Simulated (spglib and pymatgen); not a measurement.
## CuMoF₆: a form to analyse

Space group P-1 (No. 2); a = 4.920 Å, b = 5.034 Å, c = 5.438 Å, α = 63.20°, β = 89.10°, γ = 61.28°

| atom | site | symmetry | x | y | z |
|---|---|---|---|---|---|
| Cu | 1a | -1 | 0.0000 | 0.0000 | 0.0000 |
| Mo | 1f | -1 | 0.5000 | 0.0000 | 0.5000 |
| F | 2i | 1 | 0.2433 | 0.1493 | 0.7503 |
| F | 2i | 1 | 0.4192 | 0.4619 | 0.2645 |
| F | 2i | 1 | 0.1203 | 0.1291 | 0.2609 |

Q: With the formal charges Cu +2, Mo +4, F -1, give the electrostatic site potentials and the Ewald energy per formula unit.

A: Ewald energy -136.66 eV per CuMoF6 (-13186 kJ/mol). Potentials: Cu (1a) -22.44 V, Mo (1f) -37.36 V, F (2i at 0.243, 0.149, 0.750) 13.20 V, F (2i at 0.419, 0.462, 0.265) 12.88 V, F (2i at 0.120, 0.129, 0.261) 13.42 V (zero of potential: the cell average). This is the point-charge term alone, without repulsion, polarisation or covalency.

Structure: Materials Project mp-19859, relaxed with DFT. Worked out with spglib and pymatgen to 0.01 Å.
